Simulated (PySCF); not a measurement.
Gas-phase reaction: I2 + 2 HOCl = 2 HOI + Cl2

Method: PySCF energies plus ideal-gas RRHO corrections (1 bar). † marks an energy on the PBE0/def2-TZVP geometry and frequencies; other levels use their own. MP2 freezes the core. All species are closed-shell singlets. I: scalar-relativistic def2 core potential, no spin-orbit coupling. MP2 isn't extrapolated to the basis-set limit.

MP2/def2-TZVPP† gives ΔH°(298 K) = -29 kJ.

Problem. What do PBE0/def2-TZVP, MP2/def2-SVP†, LDA/def2-TZVP† give?

Solution. PBE0/def2-TZVP: -18 kJ; MP2/def2-SVP†: -3 kJ; LDA/def2-TZVP†: -22 kJ. For scale, ΔH°(298 K) is -29 kJ at this level, -25 kJ at ωB97M-V/def2-TZVP†, and runs from -35 to 5 kJ over the 18 levels computed.
